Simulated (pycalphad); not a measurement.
## Effect of Zr content in Al-Zr

Computed with pycalphad from the COST 507 light-alloy database (1999), at 1 atm. The database dates from 1999; later assessments differ in places, in temperatures and in the compounds included. Amounts are mole fractions of atoms.

```json
[
 {"alloy": "Al-22.72Zr (wt.%)", "liquidus (K)": "1713", "first solid": "AL3ZR", "solidus (K)": "934", "phases at 750 K": "fcc 0.68, AL3ZR 0.32"},
 {"alloy": "Al-31.56Zr (wt.%)", "liquidus (K)": "1793", "first solid": "AL3ZR", "solidus (K)": "934", "phases at 750 K": "fcc 0.52, AL3ZR 0.48"},
 {"alloy": "Al-39.17Zr (wt.%)", "liquidus (K)": "1846", "first solid": "AL3ZR", "solidus (K)": "934", "phases at 750 K": "AL3ZR 0.64, fcc 0.36"},
 {"alloy": "Al-85.74Zr (wt.%)", "liquidus (K)": "1719", "first solid": "AL4ZR5", "solidus (K)": "1649", "phases at 750 K": "ALZR2 0.60, AL2ZR3 0.40"}
]
```

Database names, with the compositions (at.%) that they take in these runs: AL3ZR: Al 75 Zr 25; AL2ZR3: Zr 60 Al 40; ALZR2: Zr 67 Al 33.
